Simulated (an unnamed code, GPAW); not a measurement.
# STM contrast on Sc/Cu(110)

Wanted: filled- and empty-state images of Sc/Cu(110), with its work function.

Method: GPAW, PAW setups; slab in vacuum, in the first sound run; inputs show where later runs differ, in GPAW 26.7.0 and the unnamed code.

## Step 1: Starting point

The cell holds 6 atoms: 5 Cu and 1 Sc. Its edges and angles: a = 3.610 Å, b = 2.553 Å, c = 23.712 Å, α = 90.0°, β = 90.0°, γ = 90.0°. Vacuum lies along c.

## Step 2: Relaxation

The atoms are relaxed first, since the surface dipole, and with it the work function, follows the positions of the outer layers. The lowest 3 atoms are held at bulk positions and keep their forces.

run.py

```python
import json
import numpy as np
from ase import Atoms
from ase.constraints import FixAtoms
from ase.optimize import BFGS
from gpaw import GPAW, PW

slab = Atoms(
    ['Cu', 'Cu', 'Cu', 'Cu', 'Cu', 'Sc'],
    positions=[
        [0.00000, 0.00000, 8.00000],
        [1.80500, 1.27633, 9.27633],
        [0.00000, 0.00000, 10.55266],
        [1.80500, 1.27633, 11.82898],
        [0.00000, 0.00000, 13.10531],
        [1.80500, 0.00000, 15.71246]],
    cell=[[3.61, 0.0, 0.0], [0.0, 2.55266, 0.0], [0.0, 0.0, 23.71246]],
    pbc=[True, True, False])

slab.calc = GPAW(mode=PW(400), xc='PBE', kpts={'size': (9, 12, 1), 'gamma': True},
                 occupations={'name': 'fermi-dirac', 'width': 0.1}, nbands='160%',
                 convergence={'density': 0.0001}, maxiter=200,
                 poissonsolver={'dipolelayer': 'xy'},
                 symmetry={'tolerance': 1e-3, 'extra_ids': [1, 1, 1, 0, 0, 0]}, txt='slab.txt')
result = {}
slab.set_constraint(FixAtoms([0, 1, 2]))
path = []
opt = BFGS(slab, maxstep=0.2)
opt.attach(lambda: path.append((slab.get_potential_energy(), slab.positions.tolist(), slab.get_forces().tolist())))
result['relaxed'] = bool(opt.run(fmax=0.05, steps=30))
result['path'] = path
energy = slab.get_potential_energy()
fermi = slab.calc.get_fermi_level()
v = slab.calc.get_electrostatic_potential().mean((0, 1)) - fermi
n = slab.calc.get_pseudo_density().mean((0, 1))
L = slab.cell[2, 2]
z = np.arange(len(v)) * L / len(v)
low, high = slab.positions[:, 2].min(), slab.positions[:, 2].max()
below, above = np.interp([low - 5.8, high + 5.8], z, v)
slopes = [np.interp(x, z, np.gradient(v, z)) for x in (low - 5.8, high + 5.8)]
eps = np.array([[slab.calc.get_eigenvalues(k, s) for k in range(len(slab.calc.get_ibz_k_points()))]
                for s in range(slab.calc.get_number_of_spins())]) - fermi
top, bottom = eps[eps < 0].max(), eps[eps > 0].min()
dipole = slab.get_dipole_moment()[2]
print(f'energy {energy:.4f} eV, Fermi level {fermi:.4f} eV, dipole {dipole:.5f} e A')
print(f'potential 5.8 A off the faces, from the Fermi level: lower {below:.4f} eV, upper {above:.4f} eV')
print(f'slope of the potential there: lower {slopes[0]:.5f}, upper {slopes[1]:.5f} eV/A')
print(f'nearest levels on the mesh: {top:.4f} and {bottom:.4f} eV')
print('magnetic moment', round(slab.get_magnetic_moment(), 3))
result.update(energy=energy, fermi=fermi, dipole=dipole, below=below, above=above, slopes=slopes, edges=[top, bottom],
              z=z.tolist(), v=v.tolist(), n=n.tolist(), positions=slab.positions.tolist(),
              forces=slab.get_forces(apply_constraint=False).tolist(), moments=slab.get_magnetic_moments().tolist())
json.dump(result, open('result.json', 'w'))
```

Run with:

```
OMP_NUM_THREADS=1 OPENBLAS_NUM_THREADS=1 python run.py
```

Output:

```text
Step          Energy          fmax
BFGS:    0      -19.687830        0.859894
BFGS:    1      -19.706617        0.862691
BFGS:    2      -19.951750        0.674241
BFGS:    3      -20.015612        0.616898
BFGS:    4      -20.026997        0.300375
BFGS:    5      -20.030280        0.326062
BFGS:    6      -20.053032        0.466526
BFGS:    7      -20.068595        0.358260
BFGS:    8      -20.085765        0.404219
BFGS:    9      -20.088240        0.365114
BFGS:   10      -20.101571        0.179268
BFGS:   11      -20.112059        0.143263
BFGS:   12      -20.119043        0.058674
BFGS:   13      -20.119849        0.012381
energy -20.0491 eV, Fermi level 0.4045 eV, dipole 0.03303 e A
potential 5.8 A off the faces, from the Fermi level: lower 4.3585 eV, upper 3.7010 eV
slope of the potential there: lower -0.00006, upper 0.00052 eV/A
nearest levels on the mesh: -0.0019 and 0.0072 eV
magnetic moment 0.0
```

It took 34 min on 1 thread of Intel Xeon Platinum 8375C at 2.90GHz (Ice Lake), shared host; peak memory 0.33 GiB.

Step by step:

| step | energy less that of the first step (eV) | largest force (eV/Å) |
| --- | --- | --- |
| 1 | 0.0000 | 0.8599 |
| 2 | -0.0188 | 0.8627 |
| 3 | -0.2638 | 0.6742 |
| 4 | -0.3278 | 0.6169 |
| 5 | -0.3391 | 0.3004 |
| 6 | -0.3424 | 0.3261 |
| 7 | -0.3652 | 0.4665 |
| 8 | -0.3808 | 0.3583 |
| 9 | -0.3977 | 0.4042 |
| 10 | -0.4002 | 0.3651 |
| 11 | -0.4132 | 0.1793 |
| 12 | -0.4234 | 0.1433 |
| 13 | -0.4302 | 0.0587 |
| 14 | -0.4311 | 0.0124 |

The atoms that moved most (Å):

| atom | dx | dy | dz | length |
| --- | --- | --- | --- | --- |
| Sc6 | 0.000 | 0.000 | -0.690 | 0.690 |
| Cu4 | 0.000 | 0.000 | 0.069 | 0.069 |
| Cu5 | 0.000 | 0.000 | 0.013 | 0.013 |

Final coordinates:

```xyz
6
Lattice="3.6100 0.0000 0.0000 0.0000 2.5527 0.0000 0.0000 0.0000 23.7125" Properties=species:S:1:pos:R:3
Cu    0.0000    0.0000    8.0000
Cu    1.8050    1.2763    9.2763
Cu    0.0000    0.0000   10.5527
Cu    1.8050    1.2763   11.8976
Cu    0.0000    0.0000   13.1179
Sc    1.8050    0.0000   15.0222
```

Numbers from this step:

```yaml
dipole_along_the_normal: 0.03303 e·Å
levels_nearest_the_fermi_level_on_the_mesh: -0.001909, 0.007199 eV from the Fermi level
upper_work_function: 3.701 eV
lower_work_function: 4.358 eV
```

The electrostatic potential energy of an electron (without an applied field's), less the Fermi level, planar mean oscillates, so the rows of the table below give means over windows of 1.27 Å about each position, cut where the curve ends. Its maxima inside the range that stand out by 2 % of the span (Å: eV): 8.7: -5.08, 10.0: -5.29, 11.2: -4.37, 12.5: -6.03, 14.0: -1.61. Its minima: 8.0: -10.5, 9.3: -11.1, 10.6: -11.0, 11.9: -11.1, 13.1: -11.0, 15.0: -15.0.

The electrostatic potential energy of an electron (without an applied field's), less the Fermi level, planar mean by z; means over each step:

| z (Å) | electrostatic potential energy of an electron (without an applied field's), less the Fermi level, planar mean (eV) |
| --- | --- |
| 0.64 | 4.31 |
| 1.91 | 4.36 |
| 3.17 | 4.36 |
| 4.45 | 4.35 |
| 5.71 | 4.24 |
| 6.98 | 1.46 |
| 8.26 | -7.52 |
| 9.53 | -8.10 |
| 10.79 | -7.71 |
| 12.06 | -8.37 |
| 13.33 | -6.94 |
| 14.61 | -8.74 |
| 15.88 | -3.54 |
| 17.15 | 3.00 |
| 18.42 | 3.65 |
| 19.69 | 3.70 |
| 20.96 | 3.70 |
| 22.23 | 3.70 |
| 23.50 | 3.74 |

Pseudo valence density, planar mean against z:

| z (Å) | pseudo valence density, planar mean (e/Å³) |
| --- | --- |
| 0.00 | 0 |
| 0.64 | 0 |
| 1.27 | 0 |
| 1.91 | 0 |
| 2.54 | 0 |
| 3.18 | 5.9e-6 |
| 3.81 | 2.5e-5 |
| 4.45 | 1.2e-4 |
| 5.08 | 5.7e-4 |
| 5.72 | 0.00272 |
| 6.35 | 0.0134 |
| 6.99 | 0.0715 |
| 7.62 | 0.607 |
| 8.26 | 1.02 |
| 8.89 | 0.702 |
| 9.53 | 1.05 |
| 10.16 | 0.686 |
| 10.80 | 1.06 |
| 11.43 | 0.542 |
| 12.07 | 1.30 |
| 12.70 | 0.656 |
| 13.34 | 1.11 |
| 13.97 | 0.217 |
| 14.61 | 0.588 |
| 15.24 | 0.981 |
| 15.88 | 0.129 |
| 16.51 | 0.0332 |
| 17.15 | 0.0117 |
| 17.78 | 0.00349 |
| 18.42 | 9.5e-4 |
| 19.05 | 2.5e-4 |
| 19.69 | 6.4e-5 |
| 20.32 | 1.6e-5 |
| 20.96 | 5.0e-6 |
| 21.60 | 0 |
| 22.23 | 1.6e-6 |
| 22.87 | 0 |
| 23.50 | 0 |

The relaxation lowered the energy of the cell by 0.431 eV (energies extrapolated to zero smearing; the optimiser's log prints free energies). The largest force left on a free atom is 0.012 eV/Å.

## Step 3: The slab's potential

The work function is the vacuum plateau of the electrostatic potential less the Fermi level; a dipole layer lets the two faces have plateaus of their own.

Changes to run.py since step 2:

```diff
@@ -3,4 +3,3 @@
 from ase import Atoms
-from ase.constraints import FixAtoms
-from ase.optimize import BFGS
+from ase.dft.stm import STM
 from gpaw import GPAW, PW
@@ -13,5 +12,5 @@
         [0.00000, 0.00000, 10.55266],
-        [1.80500, 1.27633, 11.82898],
-        [0.00000, 0.00000, 13.10531],
-        [1.80500, 0.00000, 15.71246]],
+        [1.80500, 1.27633, 11.89764],
+        [-0.00000, 0.00000, 13.11788],
+        [1.80500, 0.00000, 15.02224]],
     cell=[[3.61, 0.0, 0.0], [0.0, 2.55266, 0.0], [0.0, 0.0, 23.71246]],
@@ -21,12 +20,6 @@
                  occupations={'name': 'fermi-dirac', 'width': 0.1}, nbands='160%',
-                 convergence={'density': 0.0001}, maxiter=200,
+                 convergence={'density': 1e-05}, maxiter=200,
                  poissonsolver={'dipolelayer': 'xy'},
-                 symmetry={'tolerance': 1e-3, 'extra_ids': [1, 1, 1, 0, 0, 0]}, txt='slab.txt')
+                 symmetry={'tolerance': 1e-3}, txt='slab.txt')
 result = {}
-slab.set_constraint(FixAtoms([0, 1, 2]))
-path = []
-opt = BFGS(slab, maxstep=0.2)
-opt.attach(lambda: path.append((slab.get_potential_energy(), slab.positions.tolist(), slab.get_forces().tolist())))
-result['relaxed'] = bool(opt.run(fmax=0.05, steps=30))
-result['path'] = path
 energy = slab.get_potential_energy()
@@ -52,2 +45,16 @@
               forces=slab.get_forces(apply_constraint=False).tolist(), moments=slab.get_magnetic_moments().tolist())
+
+# Images need the states of the whole zone, up to time reversal
+slab.calc = slab.calc.fixed_density(symmetry={'point_group': False}, txt='states.txt', nbands='250%',
+                                    convergence={'bands': 'CBM+1.3'})
+stm = STM(slab)
+result['stm'] = []
+for bias in [-1.0, 1.0]:
+    height = high + 3.0
+    current = stm.get_averaged_current(bias, height)
+    x, y, h = stm.scan(bias, current)
+    i, f = divmod(height / L * stm.ldos.shape[2], 1)
+    I = abs((1 - f) * stm.ldos[:, :, int(i)] + f * stm.ldos[:, :, int(i) + 1])
+    print(f'bias {bias} V: mean current at 3.0 A {current:.4e}, corrugation {np.ptp(h):.4f} A')
+    result['stm'].append(dict(bias=bias, current=current, h=(h - high).tolist(), I=I.tolist()))
 json.dump(result, open('result.json', 'w'))
```

Output:

```text
energy -20.0491 eV, Fermi level 0.4053 eV, dipole 0.03348 e A
potential 5.8 A off the faces, from the Fermi level: lower 4.3571 eV, upper 3.6995 eV
slope of the potential there: lower -0.00012, upper 0.00060 eV/A
nearest levels on the mesh: -0.0020 and 0.0072 eV
magnetic moment 0.0
bias -1.0 V: mean current at 3.0 A 7.2258e-04, corrugation 0.1032 A
bias 1.0 V: mean current at 3.0 A 1.7445e-03, corrugation 0.0303 A
```

Elapsed: 7.1 min, on 1 thread; peak memory 0.72 GiB.

Numbers from this step:

```yaml
dipole_along_the_normal: 0.03348 e·Å
levels_nearest_the_fermi_level_on_the_mesh: -0.002012, 0.007212 eV from the Fermi level
upper_work_function: 3.700 eV
lower_work_function: 4.357 eV
corrugation_minus_1: 0.1032 Å
corrugation_1: 0.03033 Å
```

The electrostatic potential energy of an electron (without an applied field's), less the Fermi level, planar mean oscillates, so the rows of the table below give means over windows of 1.27 Å about each position, cut where the curve ends. Its maxima inside the range that stand out by 2 % of the span (Å: eV): 8.7: -5.08, 10.0: -5.29, 11.2: -4.37, 12.5: -6.03, 14.0: -1.61. Its minima: 8.0: -10.5, 9.3: -11.1, 10.6: -11.0, 11.9: -11.1, 13.1: -11.0, 15.0: -15.0.

Table of electrostatic potential energy of an electron (without an applied field's), less the Fermi level, planar mean by z; means over each step:

(Unchanged from step 2.)

The pseudo valence density, planar mean by z:

| z (Å) | pseudo valence density, planar mean (e/Å³) |
| --- | --- |
| 0.00 | 0 |
| 0.64 | 0 |
| 1.27 | 0 |
| 1.91 | 0 |
| 2.54 | 0 |
| 3.18 | 5.8e-6 |
| 3.81 | 2.5e-5 |
| 4.45 | 1.2e-4 |
| 5.08 | 5.6e-4 |
| 5.72 | 0.00271 |
| 6.35 | 0.0134 |
| 6.99 | 0.0715 |
| 7.62 | 0.607 |
| 8.26 | 1.02 |
| 8.89 | 0.702 |
| 9.53 | 1.05 |
| 10.16 | 0.686 |
| 10.80 | 1.06 |
| 11.43 | 0.542 |
| 12.07 | 1.30 |
| 12.70 | 0.656 |
| 13.34 | 1.11 |
| 13.97 | 0.217 |
| 14.61 | 0.588 |
| 15.24 | 0.981 |
| 15.88 | 0.129 |
| 16.51 | 0.0332 |
| 17.15 | 0.0116 |
| 17.78 | 0.00348 |
| 18.42 | 9.5e-4 |
| 19.05 | 2.5e-4 |
| 19.69 | 6.4e-5 |
| 20.32 | 1.5e-5 |
| 20.96 | 4.9e-6 |
| 21.60 | 0 |
| 22.23 | 1.6e-6 |
| 22.87 | 0 |
| 23.50 | 0 |

Tip height over the top atom over a1 and a2. Sample bias -1 V, constant current at the mean current 3.0 Å over the top atom.

Values in Å, 12 rows by 16 columns, each cell a mean:
```
2.97 2.97 2.97 2.97 2.97 2.96 2.96 2.96 2.95 2.96 2.96 2.96 2.97 2.97 2.97 2.97
2.98 2.98 2.98 2.98 2.98 2.98 2.97 2.97 2.97 2.97 2.97 2.98 2.98 2.98 2.98 2.98
3.00 3.00 3.00 3.00 3.00 3.00 3.00 3.00 3.00 3.00 3.00 3.00 3.00 3.00 3.00 3.00
3.01 3.01 3.01 3.02 3.02 3.02 3.03 3.03 3.03 3.03 3.03 3.02 3.02 3.02 3.01 3.01
3.02 3.02 3.03 3.03 3.03 3.04 3.04 3.05 3.05 3.05 3.04 3.04 3.03 3.03 3.03 3.02
3.02 3.03 3.03 3.03 3.04 3.04 3.05 3.05 3.05 3.05 3.05 3.04 3.04 3.03 3.03 3.03
3.02 3.02 3.03 3.03 3.03 3.04 3.04 3.05 3.05 3.05 3.04 3.04 3.03 3.03 3.03 3.02
3.01 3.01 3.01 3.02 3.02 3.02 3.03 3.03 3.03 3.03 3.03 3.02 3.02 3.02 3.01 3.01
3.00 3.00 3.00 3.00 3.00 3.00 3.00 3.00 3.00 3.00 3.00 3.00 3.00 3.00 3.00 3.00
2.98 2.98 2.98 2.98 2.98 2.98 2.97 2.97 2.97 2.97 2.97 2.98 2.98 2.98 2.98 2.98
2.97 2.97 2.97 2.97 2.97 2.96 2.96 2.96 2.95 2.96 2.96 2.96 2.97 2.97 2.97 2.97
2.97 2.97 2.97 2.96 2.96 2.96 2.95 2.95 2.95 2.95 2.95 2.96 2.96 2.96 2.97 2.97
```
Columns: a1 from 0 to 0.944; rows upwards: a2 from 0 to 0.917.

Local density of states summed over the bias window over a1 and a2. Sample bias -1 V, constant height 3.0 Å over the top atom.

Ten even steps from '0' (6.54 × 1e-4 arbitrary) to '9' (7.96 × 1e-4 arbitrary):
```
222111100000111122
333332222222223333
444444445554444444
555666777777766655
667778899999887776
777888999999988877
667778899999887776
555666777777766655
444444445554444444
333332222222223333
222111100000111122
111111000000011111
```
Columns: a1 from 0 to 0.944; rows upwards: a2 from 0 to 0.917.

Tip height over the top atom over a1 and a2. Sample bias 1 V, constant current at the mean current 3.0 Å over the top atom.

Ten even steps from '_' (2.990 Å) to '@' (3.020 Å):
```
..______..__________________..______
..................::................
......::::----==========----::::....
__..::--==++**##########**++==--::..
____::==++**##%%@@@@@@%%##**++==::__
____::==++##%%@@@@@@@@@@%%##++==::__
____::==++**##%%@@@@@@%%##**++==::__
__..::--==++**##########**++==--::..
......::::----==========----::::....
..................::................
..______..__________________..______
______....__________________....____
```
Columns: a1 from 0 to 0.944; rows upwards: a2 from 0 to 0.917.

Local density of states summed over the bias window over a1 and a2. Sample bias 1 V, constant height 3.0 Å over the top atom.

Ten even steps from '_' (1.72 × 1e-3 arbitrary) to '@' (1.80 × 1e-3 arbitrary):
```
..______..__________________..______
....__............::............__..
........::------======------::......
__....--====++**######**++====--....
____::==++**##%%@@@@@@%%##**++==::__
____::==++**%%@@@@@@@@@@%%**++==::__
____::==++**##%%@@@@@@%%##**++==::__
__....--====++**######**++====--....
........::------======------::......
....__............::............__..
..______..__________________..______
________..__________________..______
```
Columns: a1 from 0 to 0.944; rows upwards: a2 from 0 to 0.917.

Force by atom:

| atom | x (eV/Å) | y (eV/Å) | z (eV/Å) | size |
| --- | --- | --- | --- | --- |
| Cu1 | 0.000 | 0.000 | 0.245 | 0.245 |
| Cu2 | 0.000 | 0.000 | -0.284 | 0.284 |
| Cu3 | 0.000 | 0.000 | 0.027 | 0.027 |
| Cu4 | 0.000 | 0.000 | 0.013 | 0.013 |
| Cu5 | 0.000 | 0.000 | -0.007 | 0.007 |
| Sc6 | 0.000 | 0.000 | 0.004 | 0.004 |

The potential is flat to 6.0e-4 eV/Å where it is read, so the vacuum is wide enough.

(Continued in part 2 of 2.)

[Logs are printed without paths, hosts, clocks, repeated set-up lines and the standing remarks that a program may print on its own settings, such as how far it seeks lower states.]

[Hosts, paths, dates, database ids (printed as entryN), source tags and the programs' standing remarks are cut or masked in the printed files.]
